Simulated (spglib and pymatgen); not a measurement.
This cell was written in a non-standard basis with a shifted origin.

```xyz
10
Lattice="-5.4590 -5.4590 -10.9180 0.0000 5.4590 -5.4590 5.4590 0.0000 5.4590" Properties=species:S:1:pos:R:3 pbc="T T T"
Cl    -0.1464    -1.6743    -3.3631
Cl    -2.8986    -1.6743   -11.5288
Cl    -0.1918    -1.6743    -8.8220
Cl     2.5604    -1.6743    -0.6563
Cl     2.5604     1.0325    -3.3631
Cl    -2.8986    -4.3811    -8.8220
Eu    -2.8986    -1.6743    -8.8220
Na     2.5604     3.7847    -3.3631
Rb    -0.1691     1.0552    -6.0925
Rb    -0.1691    -4.4038    -6.0925
```

Find the space group, the conventional cell and the occupied Wyckoff positions.

Cubic, point group m-3m, Pearson symbol cF40; the primitive cell holds 10 atoms. Sites, in one of the equivalent choices of origin:

Space group Fm-3m (No. 225); a = 10.9180 Å, b = 10.9180 Å, c = 10.9180 Å, α = 90.00°, β = 90.00°, γ = 90.00°

| atom | site | symmetry | x | y | z |
|---|---|---|---|---|---|
| Rb | 8c | -43m | 0.2500 | 0.2500 | 0.2500 |
| Na | 4b | m-3m | 0.5000 | 0.5000 | 0.5000 |
| Eu | 4a | m-3m | 0.0000 | 0.0000 | 0.0000 |
| Cl | 24e | 4m.m | 0.0000 | 0.0000 | 0.2479 |

The structure is the DFT-relaxed one (GGA, GGA+U or r2SCAN) of Materials Project entry mp-1114020. (spglib and pymatgen; tolerance 0.01 Å.)
